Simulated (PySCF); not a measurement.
Gas-phase reaction: GeF4 + GeO2 = 2 GeF2 + O2

Computed with PySCF and rigid-rotor harmonic-oscillator thermochemistry at 1 bar. † marks an energy on the PBE0/def2-TZVP geometry and frequencies; other levels use their own. MP2 freezes the core. 6-31G* has spherical d functions here. Open shells (unrestricted): O2 (multiplicity 3); the rest are closed-shell singlets. B3LYP is the form with VWN-RPA correlation. Ge: all electrons, no relativistic terms. GeO2: computed as isolated molecules; such fragments, hydroxides, amides, oligomers or adducts are transient or little studied in the gas. MP2 isn't extrapolated to the basis-set limit.

```csv
level,"ΔH°(298 K), kJ"
B3LYP/6-31G*,?
B3LYP/def2-TZVP†,?
HF/def2-TZVP†,94
MP2/def2-TZVPP†,322
ωB97M-V/def2-TZVP†,171
```

Complete the blanks.


- B3LYP/6-31G*, ΔH°(298 K), kJ: 110
- B3LYP/def2-TZVP†, ΔH°(298 K), kJ: 148
